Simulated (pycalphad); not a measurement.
Computed with pycalphad from the COST 507 light-alloy database (1999), at 1 atm. The data set is of 1999 and partly superseded.

Problem. How does the equilibrium phase assembly of Sn-71.6Al (at.%) change on cooling from 1600 K to 360 K?

Solution. 
| T (K) | phases above | phases below |
|---|---|---|
| 864.1 | LIQUID | FCC_A1 + LIQUID |
| 502.0 | FCC_A1 + LIQUID | BCT_A5 + FCC_A1 |
Changes were sought between steps of 40 K, so a narrower field can be missed.

FCC_A1 is fcc; BCT_A5 is bct (Sn).
